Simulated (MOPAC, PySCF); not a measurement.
Proton-shift isomers of Oc1ccccn1. Gas-phase values, no solvent. One relaxed conformer stands for each flexible species; it need not be the lowest. Strings in code marks are SMILES.

Quantity: electronic energy of isomers of C5H5NO relative to `Oc1ccccn1` (H–O–C–N torsion 0°), in kcal/mol. Semi-empirical values (MOPAC) are differences of heats of formation.

Level 1: PBE-D3(BJ)/def2-TZVP // PBE0-D4/def2-SVP (PySCF)
Level 2: PBE0-D4/def2-TZVP // PBE0-D4/def2-SVP (PySCF)
Level 3: PBE/6-31G* // PBE0-D4/def2-SVP (PySCF)
Level 4: PM6 // PBE0-D4/def2-SVP (MOPAC)

```
species          level 2  level 3  level 4
---------------  -------  -------  -------
`O=C1CC=CC=N1`      26.7     22.0     11.7
`O=c1cccc[nH]1`    -0.33    -2.58    -8.50
```

Problem. What does level 1 give for each?

Solution. 
- `O=C1CC=CC=N1`: 25.0
- `O=c1cccc[nH]1`: -1.97
